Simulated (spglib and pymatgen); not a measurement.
Space group Pmn2₁ (No. 31); a = 3.3585 Å, b = 4.7291 Å, c = 5.3065 Å, α = β = γ = 90.00°

| atom | site | symmetry | x | y | z |
|---|---|---|---|---|---|
| Lu | 2a | m.. | 0.5000 | 0.2785 | 0.4841 |
| H | 2a | m.. | 0.0000 | 0.8123 | 0.4617 |
| O | 2a | m.. | 0.0000 | 0.9848 | 0.3508 |
| O | 2a | m.. | 0.5000 | 0.4845 | 0.1261 |

In the conventional cell, repeated periodically, the Lu atom at (0.5000, 0.2785, 0.4841) of the first cell is removed; no atom relaxes.

Question: Give the symmetry of the changed crystal and its independent sites.

Answer: Monoclinic, point group m (order 2, from 4), Pearson symbol mP7. Geometry alone; nothing is said of energy. Sites in one of the equivalent settings:

Space group Pm (No. 6); a = 4.729 Å, b = 3.359 Å, c = 5.306 Å, α = β = γ = 90.00°

```json
[
 {"atom": "Lu", "site": "1a", "symmetry": "m", "x": "0.7215", "y": "0.0000", "z": "0.9841"},
 {"atom": "H", "site": "1b", "symmetry": "m", "x": "0.1877", "y": "0.5000", "z": "0.9617"},
 {"atom": "H", "site": "1a", "symmetry": "m", "x": "0.8123", "y": "0.0000", "z": "0.4617"},
 {"atom": "O", "site": "1b", "symmetry": "m", "x": "0.0152", "y": "0.5000", "z": "0.8508"},
 {"atom": "O", "site": "1a", "symmetry": "m", "x": "0.9848", "y": "0.0000", "z": "0.3508"},
 {"atom": "O", "site": "1a", "symmetry": "m", "x": "0.5155", "y": "0.0000", "z": "0.6261"},
 {"atom": "O", "site": "1b", "symmetry": "m", "x": "0.4845", "y": "0.5000", "z": "0.1261"}
]
```

Coordinates from mp-753947 of the Materials Project (computed, not measured). By spglib and pymatgen, symprec 0.01 Å.
